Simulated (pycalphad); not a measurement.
CALPHAD calculation (pycalphad, COST 507 light-alloy database (1999)), 1 atm. The data set is of 1999 and partly superseded. Kinetics are ignored, which matters at the lower temperatures.

**Al-0.15Zn (at.%): equilibrium cooling sequence**

```
T (K)     phases above     phases below
-----  ---------------  ---------------
932.9           LIQUID  FCC_A1 + LIQUID
932.1  FCC_A1 + LIQUID           FCC_A1
```

Changes were sought between steps of 25 K, so a narrower field can be missed.

FCC_A1 is fcc.
